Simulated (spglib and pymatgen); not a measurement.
```yaml
crystal:
  lattice:
    - [4.46548, 0.00000, 0.00000]
    - [0.00000, 4.46548, 0.00000]
    - [0.00000, 0.00000, 7.90132]
  atoms:
    - { symbol: Sr, position: [0.50000, 0.00000, 0.32552] }
    - { symbol: Sr, position: [0.00000, 0.50000, 0.67448] }
    - { symbol: Al, position: [0.00000, 0.00000, 0.00000] }
    - { symbol: Al, position: [0.50000, 0.50000, 0.00000] }
    - { symbol: Al, position: [0.00000, 0.50000, 0.20209] }
    - { symbol: Al, position: [0.50000, 0.00000, 0.79791] }
```

**Question.** Compute the reciprocal basis b1, b2, b3 (a_i·b_j = 2π δ_ij).

**Answer.** rows in 1/Å:
```
1.4071  0.0000  0.0000
0.0000  1.4071  0.0000
0.0000  0.0000  0.7952
```

Zone volume 1.574 Å⁻³.

**Question.** How many irreducible k-points remain of a Γ-centred 8×8×4 mesh, with time reversal?

**Answer.** 45 of 256.

Structure: Materials Project mp-1071777, relaxed with DFT. (spglib and pymatgen; tolerance 0.01 Å.)
